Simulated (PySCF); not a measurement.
Gas-phase reaction: 2 SiCl3NH2 + 4 NH = 3 N2 + 2 SiH4 + 3 Cl2

Energies from PySCF, thermal terms from the rigid-rotor harmonic-oscillator model, ideal gas at 1 bar. † marks an energy on the PBE0/def2-TZVP geometry and frequencies; other levels use their own. MP2 and CCSD(T) freeze the core. 6-31G* has spherical d functions here. Open shells (unrestricted): NH (multiplicity 3); the rest are closed-shell singlets. B3LYP is the form with VWN-RPA correlation. SiCl3NH2: computed as isolated molecules; such fragments, hydroxides, amides, oligomers or adducts are transient or little studied in the gas. MP2 isn't extrapolated to the basis-set limit. CCSD(T) isn't extrapolated to the basis-set limit.

HF/def2-TZVP† gives ΔH°(298 K) = 357 kJ.

Question: What do CCSD(T)/def2-TZVPP†, B3LYP/6-31G*, MP2/def2-TZVPP† give?

Answer: CCSD(T)/def2-TZVPP†: -154 kJ; B3LYP/6-31G*: -222 kJ; MP2/def2-TZVPP†: -172 kJ. For scale, ΔH°(298 K) is 357 kJ at this level, -158 kJ at ωB97M-V/def2-TZVP†, and runs from -890 to 362 kJ over the 20 levels computed.
